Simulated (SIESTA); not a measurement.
# SIESTA run on Y3Mg (P1, 4 atoms in the cell): self-consistent single point

Method of the run: GGA PBEsol, numerical atomic orbitals DZP, PseudoDojo PBEsol standard norm-conserving potentials (rewritten from UPF to PSML) (SIESTA).

The input file:

```
# files in the folder: Y.psml Mg.psml (PseudoDojo PBEsol standard)
SystemName  Y3Mg
SystemLabel y3mg

NumberOfAtoms                4
NumberOfSpecies              2
%block ChemicalSpeciesLabel
  1 39 Y
  2 12 Mg
%endblock ChemicalSpeciesLabel
LatticeConstant              3.536430 Ang
%block LatticeVectors
     1.000000000    0.000000000    0.000000000
    -0.500000000    0.866025342    0.000000000
     0.000000000    0.000000000    3.243745811
%endblock LatticeVectors
AtomicCoordinatesFormat      Ang
%block AtomicCoordinatesAndAtomicSpecies
     0.003730934    0.001353686    5.716069996  1
     0.015935154    2.030400363    2.841550769  1
    -0.015422371    2.066343483    8.624234488  1
    -0.004247252   -0.014578157    0.025053276  2
%endblock AtomicCoordinatesAndAtomicSpecies

XC.functional                GGA
XC.authors                   PBEsol
PAO.BasisSize                DZP
PAO.EnergyShift              0.01 Ry
MeshCutoff                   300 Ry
%block kgrid.MonkhorstPack
    6   0   0  0.0
    0   6   0  0.0
    0   0   2  0.0
%endblock kgrid.MonkhorstPack
OccupationFunction           FD
ElectronicTemperature        1160.45 K

MaxSCFIterations             150
SCF.Mixer.Method             Broyden
SCF.Mixer.Weight             0.25
SCF.Mixer.History            6
SCF.DM.Tolerance             1.0E-05
Diag.ParallelOverK           true
WriteForces                  true
```

The program printed (abridged):

```
reinit: Reading from file input.fdf

reinit: System Name: Y3Mg
reinit: System Label: y3mg

coor:   Atomic-coordinates input format  =     Cartesian coordinates
coor:                                          (in Angstroms)

siesta: Atomic coordinates (Bohr) and species
siesta:      0.00705   0.00256  10.80181  1        1
siesta:      0.03011   3.83690   5.36975  1        2
siesta:     -0.02914   3.90482  16.29744  1        3
siesta:     -0.00803  -0.02755   0.04734  2        4

siesta: System type = bulk

initatomlists: Number of atoms, orbitals, and projectors:      4    66    62

siesta: ******************** Simulation parameters ****************************
redata: Spin configuration                          = none
redata: Time-Reversal Symmetry                      = T
redata: Number of Atomic Species                    =        2
redata: Mesh Cutoff                                 =   300.0000 Ry
redata: Net charge of the system                    =     0.0000 |e|
redata: Min. number of SCF Iter                     =        0
redata: Max. number of SCF Iter                     =      150
redata: SCF convergence failure will abort job
redata: SCF mix quantity                            = Hamiltonian
redata: Mix DM or H after convergence               =   F
redata: Recompute H after scf cycle                 =   F
redata: Mix DM in first SCF step                    =   T
redata: No kicks to SCF
redata: DM Mixing Weight for Kicks                  =     0.5000
redata: Require Harris convergence for SCF          =   F
redata: Harris energy tolerance for SCF             =     0.000100 eV
redata: Require DM convergence for SCF              =   T
redata: DM tolerance for SCF                        =     0.000010
redata: Require EDM convergence for SCF             =   F
redata: EDM tolerance for SCF                       =     0.001000 eV
redata: Require H convergence for SCF               =   T
redata: Hamiltonian tolerance for SCF               =     0.001000 eV
redata: Require (free) Energy convergence for SCF   =   F
redata: (free) Energy tolerance for SCF             =     0.000100 eV
redata: Using DFT-D3 dispersion                     =   F
redata: Using Saved Data (generic)                  =   F
redata: Method of Calculation                       = Diagonalization
redata: Electronic Temperature                      =  1160.4500 K
redata: Number of TDED substeps                     =        3
redata: Dynamics option                             = Single-point calculation
redata: Save all siesta data in one NC              =   F
redata: ***********************************************************************

%block SCF.Mixers
  Broyden
%endblock SCF.Mixers

%block SCF.Mixer.Broyden
  # Mixing method
  method broyden

  # Mixing options
  weight 0.2500
  weight.linear 0.2500
  weight.prime 0.2500
  history 6
%endblock SCF.Mixer.Broyden

DM_history_depth set to one: no extrapolation allowed by default for geometry relaxation
Size of DM history Fstack: 1
Total number of electrons:    43.000000
Total ionic charge:    43.000000

* ProcessorY, Blocksize:    1  64

* Orbital distribution balance (max,min):    66    66

k-point displ. along   1 input, could be:     0.00    0.50
k-point displ. along   2 input, could be:     0.00    0.50
k-point displ. along   3 input, could be:     0.00    0.50
 Kpoints in:           48 . Kpoints trimmed:           46

siesta: k-grid: Number of k-points = 46
siesta: k-points from Monkhorst-Pack grid
siesta: k-cutoff (effective) =    10.609 Ang
siesta: k-point supercell and displacements
siesta: k-grid:     6     0     0      0.000
siesta: k-grid:     0     6     0      0.000
siesta: k-grid:     0     0     2      0.000

diag: Algorithm                                     = D&C
diag: Parallel over k                               =   F
diag: Use parallel 2D distribution                  =   F
diag: Parallel block-size                           = 64
diag: Parallel distribution                         =     1 x     1
diag: Used triangular part                          = Lower
diag: Absolute tolerance                            =  0.100E-15
diag: Orthogonalization factor                      =  0.100E-05
diag: Memory factor                                 =  1.0000

superc: Internal auxiliary supercell:     7 x     7 x     3  =     147
superc: Number of atoms, orbitals, and projectors:    588   9702   9114

                        Single-point calculation

superc: Internal auxiliary supercell:     7 x     7 x     3  =     147
superc: Number of atoms, orbitals, and projectors:    588   9702   9114

outcell: Unit cell vectors (Ang):
        3.536430    0.000000    0.000000
       -1.768215    3.062638    0.000000
        0.000000    0.000000   11.471280

outcell: Cell vector modules (Ang)   :    3.536430    3.536430   11.471280
outcell: Cell angles (23,13,12) (deg):     90.0000     90.0000    120.0000
outcell: Cell volume (Ang**3)        :    124.2432
new_DM -- step:     1
Initializing Density Matrix...

Attempting to read DM from file... Failed...
DM filled with atomic data:

InitMesh: MESH = 32 x 32 x 120 = 122880
InitMesh: Mesh cutoff (required, used) =   300.000   301.725 Ry

stepf: Fermi-Dirac step function

        iscf     Eharris(eV)        E_KS(eV)     FreeEng(eV)     dDmax    Ef(eV) dHmax(eV)
   scf:    1    -4912.795520    -4934.012829    -4934.172348  1.717720 -4.139227 14.185153
   scf:    2    -4734.303357    -4881.267936    -4881.417104  1.103994 -4.006991 38.423743
   scf:    3    -4943.043864    -4938.266558    -4938.456398  0.881671 -4.107233  6.088963
   scf:    4    -4939.538786    -4939.674937    -4939.863717  0.051337 -4.119080  2.870554
   scf:    5    -4937.400288    -4939.200022    -4939.374943  0.098015 -4.260818  4.369092
   scf:    6    -4940.115420    -4939.741921    -4939.922459  0.023678 -4.255746  2.164627
   [... 5 lines left out ...]
   scf:   12    -4939.931035    -4939.931042    -4940.118358  0.000060 -4.265251  0.004224
   scf:   13    -4939.931041    -4939.931043    -4940.118358  0.000072 -4.265295  0.002075
   scf:   14    -4939.931043    -4939.931043    -4940.118359  0.000028 -4.265350  0.001076
   scf:   15    -4939.931046    -4939.931044    -4940.118359  0.000015 -4.265376  0.000404
   scf:   16    -4939.931045    -4939.931045    -4940.118359  0.000007 -4.265400  0.000182

SCF Convergence by DM+H criterion
max |DM_out - DM_in|         :     0.0000071670
max |H_out - H_in|      (eV) :     0.0001823898
SCF cycle converged after 16 iterations

Using DM_out to compute the final energy and forces

siesta: E_KS(eV) =            -4939.9310

siesta: E_KS - E_eggbox =     -4939.9310

siesta: Atomic forces (eV/Ang):
     1   -0.003969    0.004093    0.060570
     2   -0.010239    0.003174    0.106602
     3    0.012004   -0.021141   -0.092528
     4    0.012374    0.042484   -0.122466
   Tot    0.010170    0.028610   -0.047823
   Max    0.122466
   Res    0.058657    sqrt( Sum f_i^2 / 3N )
   Max    0.122466    constrained

Stress tensor Voigt[x,y,z,yz,xz,xy] (kbar):       23.14       24.47       28.21        0.60       -0.48        0.15
(Free)E + p*V (eV/cell)    -4942.0782
Target enthalpy (eV/cell)    -4940.1184

siesta: Program's energy decomposition (eV):
siesta: Ebs     =     -1273.802852
siesta: Eions   =      7128.208995
siesta: Ena     =      1281.880368
siesta: Ekin    =      1854.187615
siesta: Enl     =      -150.435785
siesta: Eso     =         0.000000
siesta: Edftu   =         0.000000
siesta: DEna    =        54.611518
siesta: DUscf   =         1.125442
siesta: DUext   =         0.000000
siesta: Ex      =      -785.668196
siesta: Ec      =       -67.423012
siesta: Exc     =      -853.091208
siesta: Eharris =     -4939.931045
siesta: Etot    =     -4939.931045
siesta: FreeEng =     -4940.118359

siesta: Atomic forces (eV/Ang):
siesta:      1   -0.003969    0.004093    0.060570
siesta:      2   -0.010239    0.003174    0.106602
siesta:      3    0.012004   -0.021141   -0.092528
siesta:      4    0.012374    0.042484   -0.122466
siesta: ----------------------------------------
siesta:    Tot    0.010170    0.028610   -0.047823

siesta: Stress tensor (static) (eV/Ang**3):
siesta:     0.014443    0.000095   -0.000300
siesta:     0.000095    0.015274    0.000373
siesta:    -0.000300    0.000373    0.017607

siesta: Cell volume =        124.243196 Ang**3

siesta: Pressure (static):
siesta:                Solid            Molecule  Units
siesta:          -0.00017181         -0.00017141  Ry/Bohr**3
siesta:          -0.01577444         -0.01573775  eV/Ang**3
siesta:         -25.27344472        -25.21466106  kBar
```

The run converged in 16 iterations.

The starting cell comes from a database of computed structures (which also holds hypothetical and non-ambient phases and stackings), without a prior relaxation at this level. Its atoms were displaced at random from the sites of space group no. 187. Values carry the incompleteness of an atom-centred basis.

Cost on one core of a shared machine: roughly 30 s.
